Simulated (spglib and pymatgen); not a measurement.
```cif
data_HgTb
_chemical_formula_sum 'Tb1 Hg1'
_space_group_name_H-M_alt 'Pm-3m'
_space_group_IT_number 221
_space_group_name_Hall '-P 4 2 3'
_cell_length_a 3.71131
_cell_length_b 3.71131
_cell_length_c 3.71131
_cell_angle_alpha 90.000
_cell_angle_beta 90.000
_cell_angle_gamma 90.000
loop_
_atom_site_label
_atom_site_type_symbol
_atom_site_symmetry_multiplicity
_atom_site_Wyckoff_symbol
_atom_site_fract_x
_atom_site_fract_y
_atom_site_fract_z
_atom_site_occupancy
Tb1 Tb 1 b 0.50000 0.50000 0.50000 1
Hg1 Hg 1 a 0.00000 0.00000 0.00000 1
```

**Question.** What layers does a cut along (111) meet, and what is the surface unit cell?

**Answer.** Surface mesh 5.249 Å × 5.249 Å, angle 120.0°, area 23.86 Å². The stacking repeats (up to a lateral shift) every 2.143 Å. Layers (atoms within 0.1 Å grouped), per mesh:

| layer | height (Å) | atoms | gap to next (Å) |
|---|---|---|---|
| 1 | 0.00 | Tb | 1.07 |
| 2 | 1.07 | Hg | 1.07 |

The structure is the DFT-relaxed one (GGA, GGA+U or r2SCAN) of Materials Project entry mp-2054. By spglib and pymatgen, symprec 0.01 Å.
